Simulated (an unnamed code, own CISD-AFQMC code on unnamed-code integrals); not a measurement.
CHNSi, SMILES `[C-]#[N+][SiH]` (lower singlet) (charge 0, multiplicity 1). This singlet lies 1.39 eV below the relaxed triplet at the level composite: frozen-core CCSD(T) with HF/cc-pVQZ and the correlation energy extrapolated as X^-3 from cc-pVTZ and cc-pVQZ, plus CCSDT(Q) minus CCSD(T) in cc-pVDZ // PBE0-D3(BJ)/def2-TZVP (unnamed code).

Cartesian coordinates (Å):
SMILES: [N+](#[C-])[SiH]
```xyz
4

C      1.6316    -0.8674    -0.0887
N      0.6609    -0.2052    -0.1724
Si    -0.5822     1.0127    -0.3807
H     -1.7103     0.0598    -0.0050
```
Charge 0, spin multiplicity 1.

Frozen-core energies in cc-pVDZ from the unnamed code at a geometry from PBE0-D3(BJ)/def2-TZVP; the HF reference has <S^2> = 0.00 (restricted, and unstable towards unrestricted orbitals) and the T1 diagnostic is 0.017.

```tsv
level	energy (Ha)	difference from CCSDT(Q) (mHa)
HF	-381.77968	384.91
MP2	-382.11787	46.72
CCSD	-382.14740	17.19
CCSD(T)	-382.16249	2.10
CCSDT	-382.16330	1.29
phaseless AFQMC, CISD trial (own CISD-AFQMC code on the unnamed code integrals; ±0.38 mHa)	-382.16411	0.48
CCSDT(Q)	-382.16459	0.00
```
